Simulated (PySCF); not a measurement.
Gas-phase reaction: 2 CH₃Si(OH)₃ + 2 C₃H₆ (cyclic) ⇌ Si₂C + 5 CH₃OH + CH₃CHO (ethanal)

Computed with PySCF and rigid-rotor harmonic-oscillator thermochemistry at 1 bar. S°(298 K) at PBE0/def2-TZVP differs from the NASA 1993 table for Si₂C (+23 J/mol/K); whether the harmonic model or the table's entry is off was not settled. † marks an energy on the PBE0/def2-TZVP geometry and frequencies. MP2 and CCSD(T) freeze the core. All species are closed-shell singlets. No R ln 2 is added for the mirror-image form of CH₃Si(OH)₃. CH₃Si(OH)₃: computed as isolated molecules; such fragments, hydroxides, amides, oligomers or adducts are transient or little studied in the gas. MP2 isn't extrapolated to the basis-set limit; its ΔH°(298 K) is 1314.2 kJ in def2-SVP and 1440.3 kJ in def2-TZVPP. CCSD(T) isn't extrapolated to the basis-set limit. The harmonic model lacks anharmonicity and excited electronic states, which grow with temperature; levels with a mode under 35 cm⁻¹ are left out. Internal rotation in CH₃Si(OH)₃, CH₃OH, CH₃CHO (ethanal) is treated as a harmonic vibration of one conformer, which makes the entropy rough. Warning, large T1 diagnostic: Si₂C (CCSD(T)/def2-SVP†).

ΔH° and ΔS° at 298 K: BLYP/def2-TZVP† 1205 kJ, 540 J/K; CCSD(T)/def2-SVP† 1225 kJ, 540 J/K; HF/def2-TZVP† 1359 kJ, 540 J/K; MP2/def2-TZVPP† 1440 kJ, 540 J/K.

Task: With the heat capacities included, give log10 K (1 bar) at 500, 1000, 1400, 1600, 1800 K from BLYP/def2-TZVP†, CCSD(T)/def2-SVP†, HF/def2-TZVP†, MP2/def2-TZVPP†.

Result: 
```
T (K)  BLYP/def2-TZVP†  CCSD(T)/def2-SVP†  HF/def2-TZVP†  MP2/def2-TZVPP†
-----  ---------------  -----------------  -------------  ---------------
500              -98.0             -100.0         -114.0           -122.5
1000             -36.3              -37.3          -44.3            -48.6
1400             -19.1              -19.8          -24.8            -27.9
1600             -13.8              -14.5          -18.8            -21.5
1800              -9.8              -10.3          -14.2            -16.6
```
